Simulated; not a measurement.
Band structure of SiMo3 (P1, 4 atoms in the cell).

```yaml
crystal:
  lattice:
    - [0.00000, 3.34157, 3.34157]
    - [3.34157, 0.00000, 3.34157]
    - [3.34157, 3.34157, 0.00000]
  atoms:
    - { symbol: Si, position: [0.00569, 0.99745, 0.00295] }
    - { symbol: Mo, position: [0.51224, 0.49360, 0.48978] }
    - { symbol: Mo, position: [0.24804, 0.24412, 0.26183] }
    - { symbol: Mo, position: [0.73403, 0.76483, 0.74545] }
```

Method: PBE (plane waves, PAW).

Settings: basis.ecutwfc = 420 eV; kpoints.mp_grid.grid = 5 5 5; hamiltonian.xc = pbe; hamiltonian.pseudopotentials = {kind: paw} (the program's default PAW files); scf.occupations.method = fermi_dirac; scf.occupations.width = 0.1 eV; kpoints.band_path.npoints = 10.

The starting cell was generated: these elements placed on a structure prototype, without a prior relaxation; it need not be a known phase or ordering of this composition. Its atoms were displaced at random. Spin polarisation is off.

Levels in eV from the Fermi level, bands 20 to 27:
```tsv
point	20	21	22	23	24	25	26	27
Γ	-1.64	-1.60	0.21	1.03	1.18	1.26	1.48	1.53
X	-2.02	-1.63	-0.71	0.09	0.11	0.44	0.96	1.25
W	-1.79	-0.98	-0.94	-0.53	0.20	0.54	0.84	1.09
K	-1.71	-1.19	-0.51	-0.40	0.08	0.36	0.55	1.38
L	-1.28	-1.21	-0.53	-0.40	-0.27	1.15	1.25	1.40
U	-1.66	-1.11	-0.60	-0.45	0.01	0.32	0.60	1.41
```

Bands cross the Fermi level along this path, so the cell is metallic at this level.

Keys are those of the program.
